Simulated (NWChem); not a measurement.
Species: C$_{2}$H$_{2}$O$_{4}$ cation, doublet; SMILES of the neutral closed-shell parent C(O)(C(=O)O)=O

```xyz
8

O      0.9621     1.4574     0.0000
C     -0.1370     0.8016     0.0000
O     -1.2822     1.1282     0.0000
C      0.1370    -0.8016     0.0000
O     -0.9621    -1.4574     0.0000
O      1.2822    -1.1282     0.0000
H      0.8293     2.4281     0.0000
H     -0.8293    -2.4281     0.0000
```
Atoms are numbered in this order, from 1.

All runs: NWChem. Pople sets run with spherical d functions. Spin-unrestricted. In the optimisation the excess spin sits in a (C2, its own frame). Structure relaxed at the PBE0/def2-SVP, spin-unrestricted level. The spin multiplicity was typed, not searched, and may not be the lowest. No stability test was run on the SCF state. Vertical excitations in the gas phase; the lowest state need not have the same character in each row. Excited states of an open shell can be spin-contaminated.

```json
[
 {"level": "PBE/6-31G*, TDA", "lowest excitation (eV)": "1.99", "oscillator strength of that lowest state": "0.000", "lowest state with f > 0.02 (eV)": "3.51", "oscillator strength of that bright state": "0.113", "lowest empty minus highest occupied level, either spin (eV)": "1.19"},
 {"level": "B3LYP/6-31G*, TDA", "lowest excitation (eV)": "2.18", "oscillator strength of that lowest state": "0.000", "lowest state with f > 0.02 (eV)": "3.19", "oscillator strength of that bright state": "0.159", "lowest empty minus highest occupied level, either spin (eV)": "3.33"},
 {"level": "UHF/6-31G*, CIS", "lowest excitation (eV)": "1.31", "oscillator strength of that lowest state": "0.093", "lowest state with f > 0.02 (eV)": "1.31", "oscillator strength of that bright state": "0.093", "lowest empty minus highest occupied level, either spin (eV)": "9.30"}
]
```
